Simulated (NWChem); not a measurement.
System: C₂H₄F₂Si; SMILES C=C[SiH](F)F

NWChem input:

```
start job
memory heap 200 mb stack 900 mb global 1100 mb
geometry units angstroms noautosym nocenter noautoz
  Si    -0.036715     0.487761    -0.383008
  F      1.513170     0.484631     0.046569
  F     -0.796836     1.535135     0.571613
  C     -0.700052    -1.219617    -0.134812
  C      0.080185    -2.214626     0.309063
  H     -0.143164     0.997133    -1.767513
  H     -1.746093    -1.432898    -0.360214
  H      1.128919    -2.053090     0.548703
  H     -0.291612    -3.227574     0.454405
end
basis spherical
  * library 6-31g*
end
dft
  xc b3lyp
  iterations 150
end
property
  shielding
end
task dft property
```

Structure relaxed at the B3LYP/6-31G* (spherical d) level.

GIAO values for the isolated, static molecule; σ is the absolute isotropic shielding, δ = σ(reference) − σ with the isolated reference molecule computed at the same levels (13C: tetramethylsilane, 19F: trichlorofluoromethane, 1H: tetramethylsilane).

Atoms are numbered as in the input.

**Question.** What results follow from this input? (B3LYP/6-31G* (spherical d), GIAO.) Quantities: δ F2 (ppm); δ F3 (ppm); δ C4 (ppm); δ C5 (ppm); δ H6 (ppm); δ H7 (ppm); δ H8 (ppm).

**Answer.** 
```
Property    Result
----------  ------
δ F2 (ppm)  -164.8
δ F3 (ppm)  -141.6
δ C4 (ppm)   121.7
δ C5 (ppm)   133.9
δ H6 (ppm)    5.44
δ H7 (ppm)    5.87
δ H8 (ppm)    6.33
```
